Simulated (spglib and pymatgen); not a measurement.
**GaPt₃ in P4/mbm**

Space group P4/mbm (No. 127); a = b = 5.586 Å, c = 3.938 Å, α = β = γ = 90.00°

```tsv
atom	site	symmetry	x	y	z
Ga	2c	m.mm	0.0000	0.5000	0.5000
Pt	4g	m.2m	0.2625	0.2375	0.0000
Pt	2b	4/m..	0.5000	0.5000	0.5000
```

Question: How many optical modes are there at Γ, of which symmetry, and which show in IR and Raman spectra?

Answer: Point group 4/mmm, 8 atoms in the primitive cell, 24 modes. Γ = A1g + A2g + B1g + B2g + Eg + A1u + 3A2u + 2B1u + 6Eu. Acoustic: A2u + Eu. IR active: 2A2u + 5Eu. Raman active: A1g + B1g + B2g + Eg. Silent: A2g + A1u + 2B1u. (Labels as in phonopy's character tables, standard setting.)

Coordinates from mp-1078666 of the Materials Project (computed, not measured). Analysis: spglib and pymatgen, 0.01 Å.
